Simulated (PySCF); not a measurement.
Gas-phase reaction: 2 Sb + H2 + 2 C3H8 → 2 Sb(CH3)3

Energies from PySCF (xtb for GFN2), thermal terms from the rigid-rotor harmonic-oscillator model, ideal gas at 1 bar. † marks an energy on the PBE0/def2-TZVP geometry and frequencies; other levels use their own. MP2 and CCSD(T) freeze the core. Open shells (unrestricted): Sb (multiplicity 4); the rest are closed-shell singlets. GFN2 has no spin-polarisation term. Sb: scalar-relativistic def2 core potential, no spin-orbit coupling. MP2 isn't extrapolated to the basis-set limit; its ΔH°(298 K) is -94.4 kJ in def2-SVP and -250.0 kJ in def2-TZVPP. CCSD(T) isn't extrapolated to the basis-set limit. The harmonic model lacks anharmonicity and excited electronic states, which grow with temperature; levels with a mode under 35 cm⁻¹ are left out. Internal rotation in C3H8 is treated as a harmonic vibration of one conformer, which makes the entropy rough. Soft modes under 120 cm⁻¹ make the harmonic entropy rough for Sb(CH3)3.

ΔH° and ΔS° at 298 K: CCSD(T)/def2-SVP† -85 kJ, -312 J/K; GFN2-xTB -211 kJ, -303 J/K; HF/def2-TZVP† 63 kJ, -312 J/K; MP2/def2-SVP† -94 kJ, -312 J/K; ωB97M-V/def2-TZVP† -274 kJ, -312 J/K.

Problem. With the heat capacities included, give log10 K (1 bar) at 600, 1200, 1400, 1600, 1800 K from CCSD(T)/def2-SVP†, GFN2-xTB, HF/def2-TZVP†, MP2/def2-SVP†, ωB97M-V/def2-TZVP†.

Solution. 
| T (K) | CCSD(T)/def2-SVP† | GFN2-xTB | HF/def2-TZVP† | MP2/def2-SVP† | ωB97M-V/def2-TZVP† |
|---|---|---|---|---|---|
| 600 | -8.6 | 2.9 | -21.5 | -7.8 | 7.9 |
| 1200 | -11.6 | -5.6 | -18.1 | -11.2 | -3.4 |
| 1400 | -12.0 | -6.8 | -17.5 | -11.6 | -4.9 |
| 1600 | -12.3 | -7.6 | -17.1 | -11.9 | -6.1 |
| 1800 | -12.4 | -8.2 | -16.7 | -12.2 | -6.9 |
